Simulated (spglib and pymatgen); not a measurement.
Rb2NbCl6 in Fm-3m

```cif
data_Cl24Nb4Rb8
_chemical_formula_sum 'Rb8 Nb4 Cl24'
_space_group_name_H-M_alt 'Fm-3m'
_space_group_IT_number 225
_space_group_name_Hall '-F 4 2 3'
_cell_length_a 10.08633
_cell_length_b 10.08633
_cell_length_c 10.08633
_cell_angle_alpha 90.000
_cell_angle_beta 90.000
_cell_angle_gamma 90.000
loop_
_atom_site_label
_atom_site_type_symbol
_atom_site_symmetry_multiplicity
_atom_site_Wyckoff_symbol
_atom_site_fract_x
_atom_site_fract_y
_atom_site_fract_z
_atom_site_occupancy
Rb1 Rb 8 c 0.25000 0.25000 0.25000 1
Nb1 Nb 4 a 0.00000 0.00000 0.00000 1
Cl1 Cl 24 e 0.00000 0.00000 0.24108 1
```

Question: Describe the stacking of atomic layers parallel to (111) and the surface mesh of an ideal cut.

Answer: Surface mesh 7.132 Å × 7.132 Å, angle 120.0°, area 44.05 Å². The stacking repeats (up to a lateral shift) every 5.823 Å. Layers (atoms within 0.1 Å grouped), per mesh:

| layer | height (Å) | atoms | gap to next (Å) |
|---|---|---|---|
| 1 | 0.04 | Rb Cl3 | 1.42 |
| 2 | 1.46 | Nb | 1.42 |
| 3 | 2.87 | Cl3 Rb | 2.99 |

The structure is the DFT-relaxed one (GGA, GGA+U or r2SCAN) of Materials Project entry mp-571513. By spglib and pymatgen, symprec 0.01 Å.
